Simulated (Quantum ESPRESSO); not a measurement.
```
CELL_PARAMETERS angstrom
      3.24091     0.00000     0.00000
     -1.62045     2.80671     0.00000
      0.00000     0.00000    10.17230
ATOMIC_POSITIONS crystal
  Sc 0.66667 0.33333 0.80386
  Sc 0.33333 0.66667 0.30386
  Al 0.00000 0.00000 0.52044
  Al 0.00000 0.00000 0.02044
  C  0.33333 0.66667 0.94225
  C  0.66667 0.33333 0.44225
  O  0.00000 0.00000 0.69676
  O  0.00000 0.00000 0.19676
```
The geometry is a computed Materials Project entry, not a measured one. It is ScAlCO in P6₃mc; whether this form has been observed was not checked. Stability against distortions was not tested. Forces on the atoms reach 0.25 eV/Å at this level. The run has no spin polarisation.

A lattice sum over point charges, one formal value an element (Sc +3, Al +3, C -4, O -2), with no Sternheimer factor, costs far less than a self-consistent run. Taken along the main axis of each site's self-consistent tensor, it gives:

```json
[
 {"site": "Sc (atoms 1, 2)", "V along that axis, point charges (a.u.)": "0.004"},
 {"site": "Al (atoms 3, 4)", "V along that axis, point charges (a.u.)": "0.016"},
 {"site": "O (atoms 7, 8)", "V along that axis, point charges (a.u.)": "0.085"}
]
```

How do the values of PBE PAW (JTH datasets; density from pw.x of a modified build of Quantum ESPRESSO, gradients reconstructed from it by a script) compare?


```
site  Vzz, PAW (a.u.)  PAW over point charges
----  ---------------  ----------------------
Sc              0.168                      43
Al             -0.022                    -1.4
O               0.203                     2.4
```
Along that axis the sign differs on Al.  Cores are frozen. Against all-electron runs on small test molecules, this scheme's |Vzz| missed by −11 % on Sc, −7 % on Al, −2 to +6 % on O.
